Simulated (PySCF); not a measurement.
## Computed properties of Al2(mu-Cl)2(H)4 (Al2Cl2H4), SMILES [Cl][AlH2].[Cl][AlH2] (of the two monomers; the molecule is their bridged dimer), neutral, multiplicity 1

Al2(mu-Cl)2(H)4 (Al₂Cl₂H₄), SMILES [AlH2][Cl].[AlH2][Cl] (of the two monomers; the molecule is their bridged dimer), neutral, multiplicity 1. Geometry: PBE0-D3(BJ)/def2-SVP. The isomer is the one that the SMILES or the coordinates give; other isomers of the formula were not compared. The values are those of a single conformer. All values are computed for the isolated molecule unless a solvent is named; none is compared with measurement here.

**Structure.** The optimised structure has D2h symmetry. All 18 harmonic modes at PBE0-D3(BJ)/def2-SVP (PySCF) are real, so it is a minimum.

**Vibrations.** The strongest infrared lines (harmonic, unscaled, degenerate partners summed) lie at 735 cm⁻¹ (632 km/mol, H 96 %), 714 cm⁻¹ (558 km/mol, H 88 %, Al 12 %), 1999 cm⁻¹ (408 km/mol, H 94 %). The softest mode is at 39 cm⁻¹ and the zero-point energy is 20.3 kcal/mol.

**Electronic structure.** M06-2X/def2-TZVP (PySCF) places the frontier levels at -9.59 and -0.30 eV, a gap of 9.29 eV, and gives a dipole moment of 0.00 D and a mean polarisability of 76.4 bohr³. PBE/def2-TZVP (PySCF) at the same geometry gives -7.13 and -1.74 eV, so its gap is 3.90 eV narrower. An orbital gap is neither the optical nor the fundamental gap.

**Excitations.** TDDFT-ωB97X/def2-SVPD (PySCF) has S1 at 6.74 eV (184 nm, f = 0.000, dark); the most intense of the 10 singlets computed lies at 8.42 eV (f = 0.34). T1 (TDA) is at 6.42 eV. TDDFT-PBE/def2-SVPD (PySCF) puts S1 at 5.40 eV. No vertical singlet excitation falls in the visible range (under 3.1 eV).

**NMR.** GIAO shifts at PBE0/pcSseg-1 (PySCF) (non-relativistic, atoms alike by connectivity averaged): ¹H at 5.0 ppm against TMS. Without spin–orbit terms, shifts of atoms bonded to Cl or Br come out too high.
